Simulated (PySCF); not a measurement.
C8H8, SMILES C=c1ccc(=C)cc1.

Geometry: B3LYP-D3(BJ)/def2-SVP.

Two levels are set side by side: PBE/def2-TZVP (PySCF) and r2SCAN/def2-TZVP (PySCF). Same geometry, gas phase. Differences are taken from unrounded values.

```csv
quantity,r2SCAN,PBE,PBE minus r2SCAN
orbital gap (eV),2.66,2.47,-0.20
highest occupied level (eV),-5.22,-5.10,0.11
lowest empty level (eV),-2.55,-2.64,-0.08
```

Rough cost on one machine, each run with all the roots and properties that it gave: r2SCAN against PBE about 3 times.
